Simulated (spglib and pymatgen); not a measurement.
# Sr2FeCuSO3 structure problem

A powder of Sr₂FeCuSO₃ is tetragonal.

Simulated powder pattern, Co Kα, λ = 1.79026 Å (kinematic, ideal powder, no thermal factors, no anomalous dispersion; the 18 strongest lines at most, above 1 %, up to 2θ = 90°):

| 2θ (°) | I/Imax (%) |
|---|---|
| 19.63 | 9.4 |
| 27.01 | 8.9 |
| 33.02 | 9.1 |
| 37.37 | 32 |
| 37.44 | 100 |
| 37.97 | 23 |
| 39.74 | 9.9 |
| 42.55 | 21 |
| 46.26 | 29 |
| 46.88 | 7.4 |
| 48.33 | 16 |
| 53.87 | 50 |
| 61.06 | 6.5 |
| 67.44 | 36 |
| 67.58 | 21 |
| 74.16 | 6.7 |
| 75.26 | 8.3 |
| 79.68 | 15 |

**Question.** Assign Miller indices and find the cell.

**Answer.** Centring P, a = 3.952 Å, b = 3.952 Å, c = 15.750 Å, α = 90.00°, β = 90.00°, γ = 90.00°. Lines: 19.63° (003), 27.01° (101), 33.02° (005), 37.37° (110), 37.44° (104), 37.97° (111), 39.74° (112), 42.55° (113), 46.26° (114), 46.88° (007), 48.33° (106), 53.87° (200), 61.06° (108), 67.44° (214), 67.58° (118), 74.16° (207), 75.26° (216), 79.68° (220). The structure behind the pattern has space group P4/nmm, origin choice 1 (No. 129); the lines alone need not fix it.

Structure: Materials Project mp-505312, relaxed with DFT. Worked out with spglib and pymatgen to 0.01 Å.
